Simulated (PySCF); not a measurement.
Metal–ligand bonds in Zn(NH2)1–Y. All species are isolated molecules in the gas phase. One relaxed conformer stands for each flexible species; it need not be the lowest. Multiplicities are imposed; where one is given, others were not computed. Strings in code marks are SMILES.

The charge on the central atom (meta-Löwdin) from two functionals at the same geometries (TPSS-D3(BJ)/def2-SVP), both in PySCF: PBE-D3(BJ)/def2-TZVP and B3LYP-D3(BJ)/def2-TZVP. B3LYP has the VWN-RPA correlation part, as in Gaussian. 

```
species                   B3LYP-D3(BJ)/def2-TZVP (e)
------------------------  --------------------------
Y = Cl ([Zn(NH2)(Cl)])                          1.17
Y = F ([Zn(NH2)(F)])                            1.25
Y = OH ([Zn(NH2)(OH)])                          1.19
Y = CH3 ([Zn(NH2)(CH3)])                        1.07
```

**Question.** What does PBE-D3(BJ)/def2-TZVP give for each?

**Answer.** 
- Y = Cl ([Zn(NH2)(Cl)]): 1.13
- Y = F ([Zn(NH2)(F)]): 1.20
- Y = OH ([Zn(NH2)(OH)]): 1.14
- Y = CH3 ([Zn(NH2)(CH3)]): 1.03
Over these rows, drawn at random from the members with no instability flagged (it was tested for open shells, ions and some series alone), PBE minus B3LYP-D3(BJ): mean -0.05 e, from -0.05 e to -0.04 e.
